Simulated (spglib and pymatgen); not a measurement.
```cif
data_La4O8Pd2
_chemical_formula_sum 'La4 Pd2 O8'
_space_group_name_H-M_alt 'I4/mmm'
_space_group_IT_number 139
_space_group_name_Hall '-I 4 2'
_cell_length_a 4.09692
_cell_length_b 4.09692
_cell_length_c 12.63268
_cell_angle_alpha 90.000
_cell_angle_beta 90.000
_cell_angle_gamma 90.000
loop_
_atom_site_label
_atom_site_type_symbol
_atom_site_symmetry_multiplicity
_atom_site_Wyckoff_symbol
_atom_site_fract_x
_atom_site_fract_y
_atom_site_fract_z
_atom_site_occupancy
La1 La 4 e 0.00000 0.00000 0.34847 1
Pd1 Pd 2 a 0.00000 0.00000 0.00000 1
O1 O 4 d 0.00000 0.50000 0.25000 1
O2 O 4 c 0.00000 0.50000 0.00000 1
```

Problem. Do the factor-group analysis of the Γ-point phonons.

Solution. Point group 4/mmm, 7 atoms in the primitive cell, 21 modes. Γ = A1g + B1g + 2Eg + 4A2u + B2u + 5Eu. Acoustic: A2u + Eu. IR active: 3A2u + 4Eu. Raman active: A1g + B1g + 2Eg. Silent: B2u. (Labels as in phonopy's character tables, standard setting.)

The structure is the DFT-relaxed one (GGA, GGA+U or r2SCAN) of Materials Project entry mp-8672. By spglib and pymatgen, symprec 0.01 Å.
